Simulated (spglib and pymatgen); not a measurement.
```yaml
crystal:
  lattice:
    - [7.46007, 0.00000, 0.00000]
    - [-0.75411, 7.72727, 0.00000]
    - [-2.36793, -2.27389, 8.24238]
  atoms:
    - { symbol: Sr, position: [0.62780, 0.48430, 0.80700] }
    - { symbol: Sr, position: [0.37220, 0.51570, 0.19300] }
    - { symbol: Sr, position: [0.75330, 0.90950, 0.61080] }
    - { symbol: Sr, position: [0.24670, 0.09050, 0.38920] }
    - { symbol: Co, position: [0.09640, 0.33860, 0.75450] }
    - { symbol: Co, position: [0.90360, 0.66140, 0.24550] }
    - { symbol: Se, position: [0.23430, 0.63390, 0.58490] }
    - { symbol: Se, position: [0.76570, 0.36610, 0.41510] }
    - { symbol: Se, position: [0.90400, 0.21000, 0.04060] }
    - { symbol: Se, position: [0.09600, 0.79000, 0.95940] }
    - { symbol: Se, position: [0.36250, 0.08360, 0.79340] }
    - { symbol: Se, position: [0.63750, 0.91640, 0.20660] }
    - { symbol: O, position: [0.17440, 0.63060, 0.38200] }
    - { symbol: O, position: [0.82560, 0.36940, 0.61800] }
    - { symbol: O, position: [0.22590, 0.40730, 0.58830] }
    - { symbol: O, position: [0.77410, 0.59270, 0.41170] }
    - { symbol: O, position: [0.47480, 0.69960, 0.64610] }
    - { symbol: O, position: [0.52520, 0.30040, 0.35390] }
    - { symbol: O, position: [0.06150, 0.81820, 0.14780] }
    - { symbol: O, position: [0.93850, 0.18180, 0.85220] }
    - { symbol: O, position: [0.16560, 0.58050, 0.93150] }
    - { symbol: O, position: [0.83440, 0.41950, 0.06850] }
    - { symbol: O, position: [0.87210, 0.75220, 0.83010] }
    - { symbol: O, position: [0.12790, 0.24780, 0.16990] }
    - { symbol: O, position: [0.48800, 0.87570, 0.31810] }
    - { symbol: O, position: [0.51200, 0.12430, 0.68190] }
    - { symbol: O, position: [0.85380, 0.94900, 0.35310] }
    - { symbol: O, position: [0.14620, 0.05100, 0.64690] }
    - { symbol: O, position: [0.36390, 0.30260, 0.90050] }
    - { symbol: O, position: [0.63610, 0.69740, 0.09950] }
```

Question: Write the same structure as an XYZ file.

Answer: 
```xyz
30
Lattice="7.4601 0.0000 0.0000 -0.7541 7.7273 0.0000 -2.3679 -2.2739 8.2424" Properties=species:S:1:pos:R:3 pbc="T T T"
Sr     2.4073     1.9073     6.6516
Sr     1.9307     3.5461     1.5908
Sr     3.4875     5.6391     5.0344
Sr     0.8506    -0.1857     3.2079
Co    -1.3228     0.9008     6.2189
Co     5.6608     4.5526     2.0235
Se    -0.1151     3.5683     4.8210
Se     4.4532     1.8851     3.4214
Se     6.4894     1.5304     0.3346
Se    -2.1514     3.9230     7.9077
Se     0.7625    -1.1581     6.5395
Se     3.5755     6.6115     1.7029
O     -0.0791     4.0042     3.1486
O      4.4171     1.4492     5.0938
O     -0.0150     1.8096     4.8490
O      4.3530     3.6438     3.3934
O      1.4845     3.9368     5.3254
O      2.8535     1.5165     2.9170
O     -0.5082     5.9864     1.2182
O      4.8462    -0.5330     7.0242
O     -1.4081     2.3675     7.6778
O      5.7461     3.0858     0.5646
O      3.9731     3.9249     6.8420
O      0.3650     1.5285     1.4004
O      2.2269     6.0434     2.6219
O      2.1111    -0.5901     5.6205
O      4.8176     6.5303     2.9104
O     -0.4796    -1.0769     5.3320
O      0.3542     0.2906     7.4223
O      3.9838     5.1627     0.8201
```

Structure: Materials Project mp-17540, relaxed with DFT. (spglib and pymatgen; tolerance 0.01 Å.)
